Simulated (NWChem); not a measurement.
Isomers of C₂H₄BFO₂, each optimised at PBE0/def2-SVP with NWChem, gas phase unless a solvent is named. Flexible species stand in one conformer each, which need not be the lowest.  Relative energies count from the lowest isomer at each level and are electronic, without zero-point energy, on those geometries.

A: C(C=O)B(F)O
B: C=C(F)B(O)O
C: O=CB(O)CF

**Question.** Which isomer is lowest, and do the levels agree? Levels: PBE0/def2-SVP; PBE/def2-TZVP; B3LYP/def2-TZVP; BLYP/def2-TZVP; M06-2X/def2-TZVP; Hartree-Fock/def2-TZVP; PW6B95/def2-TZVP.

**Answer.** All put A lowest.
```csv
quantity,A,B,C
"relative energy, PBE0/def2-SVP (kcal/mol)",0.0,14.5,58.0
"relative energy, PBE/def2-TZVP (kcal/mol)",0.0,13.3,55.5
"relative energy, B3LYP/def2-TZVP (kcal/mol)",0.0,13.0,55.9
"relative energy, BLYP/def2-TZVP (kcal/mol)",0.0,13.0,54.4
"relative energy, M06-2X/def2-TZVP (kcal/mol)",0.0,11.8,57.6
"relative energy, Hartree-Fock/def2-TZVP (kcal/mol)",0.0,15.6,58.3
"relative energy, PW6B95/def2-TZVP (kcal/mol)",0.0,12.9,56.8
```
